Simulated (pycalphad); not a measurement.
CALPHAD calculation (pycalphad, COST 507 light-alloy database (1999)), 1 atm. The data set is of 1999 and partly superseded. Amounts are mole fractions of atoms.

### Question
Give the equilibrium state of Zn-20.82Sn (wt.%) at 197 °C.

### Answer
HCP_ZN, fraction 0.873, with 0.08 Sn wt.%; BCT_A5, fraction 0.127, with 99.68 Sn wt.%.

### Question
Give the equilibrium state of Zn-20.82Sn (wt.%) at 327 °C.

### Answer
HCP_ZN, fraction 0.765, with 0.33 Sn wt.%; LIQUID, fraction 0.235, with 67.5 Sn wt.%.

HCP_ZN is hcp (Zn); BCT_A5 is bct (Sn).
